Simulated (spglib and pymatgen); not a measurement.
# Al2Te3 in P2₁/c

Space group P2₁/c (No. 14); a = 7.248 Å, b = 13.038 Å, c = 14.774 Å, α = γ = 90.00°, β = 90.23°

```tsv
atom	site	symmetry	x	y	z
Al	4e	1	0.4194	0.2492	0.1919
Al	4e	1	0.0703	0.9070	0.3199
Al	4e	1	0.0786	0.5909	0.3031
Al	4e	1	0.5695	0.4316	0.3141
Te	4e	1	0.0889	0.2430	0.1087
Te	4e	1	0.4210	0.2621	0.3643
Te	4e	1	0.0755	0.9171	0.1390
Te	4e	1	0.0813	0.5762	0.1305
Te	4e	1	0.5926	0.0936	0.1115
Te	4e	1	0.5749	0.4222	0.1330
```

Question: Decompose the zone-centre vibrations into irreducible representations and say which are IR or Raman active.

Answer: Point group 2/m, 40 atoms in the primitive cell, 120 modes. Γ = 30Ag + 30Bg + 30Au + 30Bu. Acoustic: Au + 2Bu. IR active: 29Au + 28Bu. Raman active: 30Ag + 30Bg. Silent: none. (Labels as in phonopy's character tables, standard setting.)

Question: State what symmetry allows for the dielectric, piezoelectric and elastic tensors.

Answer: 
```
Quantity                                                                                                     Value
------------------------  ----------------------------------------------------------------------------------------
Point group                                                                                                    2/m
Centre of inversion                                                                                            yes
Chiral (Sohncke) group                                                                                          no
Spontaneous polarisation                                                                                 forbidden
Dielectric tensor                                                       4 independent; non-zero ε11, ε22, ε33, ε13
Piezoelectric tensor                                                                                      all zero
Elastic tensor            13 independent; non-zero C11, C12, C13, C15, C22, C23, C25, C33, C35, C44, C46, C55, C66
```

(Cartesian frame: b along y, a along x; Voigt indices.)

Structure: Materials Project mp-29502, relaxed with DFT. By spglib and pymatgen, symprec 0.01 Å.
